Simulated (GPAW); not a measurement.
Computed results, one entry a study.

```
How the form of the self-energy moves the gap of CdTe (F-43m)
1.0
     0.00000    3.20500    3.20500
     3.20500    0.00000    3.20500
     3.20500    3.20500    0.00000
Cd Te
1 1
Direct
  0.00000 0.00000 0.00000
  0.25000 0.25000 0.25000
# method: DFT, LDA, plane waves, PAW (and 3 further levels or steps)
# program: GPAW 26.7.0
# settings of one run: cutoff 450 eV, GPAW PAW setups 1.2.1 data release, 4×4×4 k-mesh, nbands 786
# cost: 6 runs, 34 min in all on 8 MPI ranks of Arm Neoverse V2, shared host (the runs of this entry)
# notes: The database entry behind the starting cell differs from later determinations by our own check (an axis about 1.1 % short against later determinations). The cell and positions come from the Crystallography Open Database and are kept as given unless a step says otherwise. Limits: no spin-orbit coupling. Bands and cutoff are finite, so the gap is not at the basis limit. The miss can reach some tenths of an eV and take either sign; the mesh is an error of its own. The program warns of a poor linear fit in the extrapolation of some level, so the extrapolated values are rough. The 4×4×4 mesh is coarse for this cell, which bears on the long-range parts of exchange and screening.
# G0W0, Godby-Needs plasmon pole: 1.542 eV
# one-shot HSE06: 1.588 eV
# G0W0, extrapolated in the cutoff: 1.571 eV
# one-shot Hartree-Fock: 6.561 eV
# G0W0, full frequency, Hilbert transform: 1.492 eV
# known limits: not at the basis limit; no spin-orbit coupling; coarse k mesh
```

[Paths, hosts, dates, memory and timing lines, banners, echoed tables and standing remarks are left out of the program output.]

[Logs are printed without paths, hosts, clocks, repeated set-up lines and the standing remarks that a program may print on its own settings, such as how far it seeks lower states.]

[Runs of the session that timed out or met a known fault of the program may be left out.]

[Hosts, paths, dates, database ids (printed as entryN), source tags and the programs' standing remarks are cut or masked in the printed files.]
